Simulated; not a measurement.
Relaxation path of [SiH(Me)3]+ (multiplicity 4). Level of theory: PBE0/def2-TZVP, unrestricted as run.

```xyz
14

Si     0.0836     0.2130     0.4618
C     -0.9356     1.3747    -0.6646
C      1.7582    -0.1589    -0.3011
C     -0.8662    -1.4320     0.6637
H      0.2535     0.8727     1.7702
H     -1.1004     0.9557    -1.6733
H     -1.8998     1.5957    -0.2322
H     -0.4126     2.3359    -0.8181
H      2.3568    -0.7299     0.3254
H      1.6769    -0.5548    -1.2648
H      2.3247     0.8166    -0.4253
H     -1.0297    -1.9309    -0.2640
H     -1.8668    -1.2565     1.1073
H     -0.3427    -2.1011     1.3151
```
Charge +1, spin multiplicity 4.

Energy above the end point at the optimiser's evaluations (trial steps that it rejected included):

(evaluation, kcal/mol): (1, 119.22); (3, 44.87); (4, 26.89); (6, 11.94); (7, 6.56); (9, 2.06); (11, 1.04); (12, 0.78); (14, 0.36); (16, 0.17); (17, 0.13); (19, 0.07); (20, 0.05); (22, 0.03); (24, 0.02); (25, 0.02); (27, 0.02); (29, 0.03); (30, 0.02); (32, 0.05); (33, 0.02); (35, 0.01); (37, 0.01); (38, 0.02); (40, 0.00); (42, 0.00); (43, 0.00); (45, 0.00); (46, 0.00); (48, 0.00)

Distances along the way (Å):

```json
[
 {"evaluation": "1", "C4–H6": "3.35", "Si1–C4": "1.91"},
 {"evaluation": "10", "C4–H6": "2.85", "Si1–C4": "3.32"},
 {"evaluation": "19", "C4–H6": "2.42", "Si1–C4": "3.65"},
 {"evaluation": "29", "C4–H6": "2.41", "Si1–C4": "3.65"},
 {"evaluation": "38", "C4–H6": "2.41", "Si1–C4": "3.62"},
 {"evaluation": "48", "C4–H6": "2.41", "Si1–C4": "3.63"}
]
```

Outcome: it ends as a complex of C2H7Si + CH3 (closest contact C4···H6 2.4 Å, total charge +1); minimum of the loosely bound pieces (C1). Which piece holds the charge and spin is not read from the run. Distances between the pieces and their soft modes are only loosely converged. At this level the state lies 94.9 kcal/mol above the end found at multiplicity 2. <S²> = 3.76.
